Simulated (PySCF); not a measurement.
Gas-phase reaction: 2 SiHF₂ ⇌ SiH₂F + SiF₃

Energies from PySCF (xtb for GFN2), thermal terms from the rigid-rotor harmonic-oscillator model, ideal gas at 1 bar. † marks an energy on the PBE0/def2-TZVP geometry and frequencies; other levels use their own. CCSD(T) freezes the core. 6-31G* has spherical d functions here. Open shells (unrestricted): SiHF₂ (multiplicity 2), SiH₂F (multiplicity 2), SiF₃ (multiplicity 2). GFN2 has no spin-polarisation term. B3LYP is the form with VWN-RPA correlation. SiHF₂, SiH₂F: computed as isolated molecules; such fragments, hydroxides, amides, oligomers or adducts are transient or little studied in the gas. CCSD(T) isn't extrapolated to the basis-set limit.

```csv
level,"ΔH°(298 K), kJ"
B3LYP/6-31G*,0
B3LYP/def2-TZVP†,(withheld)
CCSD(T)/def2-SVP†,-4
GFN2-xTB,(withheld)
HF/6-31G*,(withheld)
HF/def2-TZVP†,-5
PBE0/def2-SVP†,0
PBE0/def2-TZVP,0
LDA/def2-TZVP†,2
ωB97X-V/def2-TZVP†,(withheld)
```

Q: Complete the blanks.

A: 
- B3LYP/def2-TZVP†, ΔH°(298 K), kJ: 2
- GFN2-xTB, ΔH°(298 K), kJ: 37
- HF/6-31G*, ΔH°(298 K), kJ: -6
- ωB97X-V/def2-TZVP†, ΔH°(298 K), kJ: 1
